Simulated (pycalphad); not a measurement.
CALPHAD calculation (pycalphad, COST 507 light-alloy database (1999)), 1 atm. The data set is of 1999 and partly superseded. Kinetics are ignored, which matters at the lower temperatures.

Molar enthalpy of Mg-0.62Cu-0.83Zn (at.%) in equilibrium (SER reference):

```tsv
T (K)	H (kJ/mol)	phases
1050	30.25	liquid
1010	28.87	liquid
970	27.50	liquid
950	26.81	liquid
930	26.12	liquid
890	19.13	hcp + liquid
850	16.26	hcp + liquid
810	14.61	hcp + liquid
770	13.22	hcp + liquid
730	11.93	hcp + liquid
690	10.36	hcp + LAVES_C15 + CUMG2
670	9.77	hcp + LAVES_C15 + CUMG2
630	8.60	hcp + LAVES_C15 + CUMG2
590	7.45	hcp + LAVES_C15 + CUMG2
550	6.33	hcp + LAVES_C15 + CUMG2
510	5.22	hcp + LAVES_C15
470	4.13	hcp + LAVES_C15
430	3.05	hcp + LAVES_C15
390	2.00	hcp + LAVES_C15
350	0.96	hcp + LAVES_C15
```

Cooling from 930 K to 690 K, across the freezing range, releases 15.8 kJ/mol, or 633 J/g. The slope is 34 J/(mol K) in the liquid and 30 J/(mol K) just below the solidus, where it includes any heat of precipitation. Liquidus 911 K, solidus 713 K. Changes were sought between steps of 20 K, so a narrower field can be missed.

Database names, with the compositions (at.%) that they take in these runs: LAVES_C15: Zn 32-38 Mg 33 Cu 29-34; CUMG2: Mg 67 Cu 33.
